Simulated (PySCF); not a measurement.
Gas-phase reaction: 6 CH3Cl ⇌ C2H2 (acetylene) + 4 CH4 + 3 Cl2

Method: PySCF energies plus ideal-gas RRHO corrections (1 bar). The comparison is the NASA 1993 polynomial table, which mixes measured and estimated data. † marks an energy on the PBE0/def2-TZVP geometry and frequencies; other levels use their own. MP2 and CCSD(T) freeze the core. 6-31G* has spherical d functions here. All species are closed-shell singlets. B3LYP is the form with VWN-RPA correlation. MP2 isn't extrapolated to the basis-set limit. CCSD(T) isn't extrapolated to the basis-set limit.

```
level                ΔH°(298 K), kJ
-------------------  --------------
table                         421.6
B3LYP/6-31G*                  503.3
CCSD(T)/def2-TZVPP†               …
MP2/def2-SVP†                     …
PBE/def2-SVP                      …
PBE/def2-TZVP†                423.0
PBE0/def2-QZVP†                   …
ωB97X-V/def2-TZVP†            473.1
```

Question: Some entries are withheld; supply them.

Answer: 
- CCSD(T)/def2-TZVPP†, ΔH°(298 K), kJ: 441.5
- MP2/def2-SVP†, ΔH°(298 K), kJ: 473.8
- PBE/def2-SVP, ΔH°(298 K), kJ: 462.1
- PBE0/def2-QZVP†, ΔH°(298 K), kJ: 463.6
